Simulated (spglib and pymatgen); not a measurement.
## NiMoP₂: a form to analyse

An unreduced description of a crystal follows.

```
NiMoP2
1.0
    1.77268    -5.56191    10.03964
    6.89622    -3.23510     8.76629
    4.01635    -3.13220    10.43695
Mo Ni P
2 2 4
Direct
  0.15601   0.36732   0.36037
  0.65601   0.86732   0.86037
  0.40601   0.61732   0.11037
  0.90601   0.11732   0.61037
  0.62739   0.17204   0.22232
  0.18463   0.06260   0.99842
  0.35129   0.89594   0.49842
  0.46073   0.33870   0.72232
```

What is the symmetry of this crystal? Give space group, standard cell and sites.

Hexagonal, point group 6/mmm, Pearson symbol hP8; the primitive cell holds 8 atoms. Sites, in one of the equivalent choices of origin:

Space group P6₃/mmc (No. 194); a = b = 3.331 Å, c = 11.125 Å, α = β = 90.00°, γ = 120.00°

| atom | site | symmetry | x | y | z |
|---|---|---|---|---|---|
| Ni | 2a | -3m. | 0.0000 | 0.0000 | 0.0000 |
| Mo | 2b | -6m2 | 0.0000 | 0.0000 | 0.2500 |
| P | 4f | 3m. | 0.3333 | 0.6667 | 0.1119 |

Structure: Materials Project mp-10208, relaxed with DFT. Analysis: spglib and pymatgen, 0.01 Å.
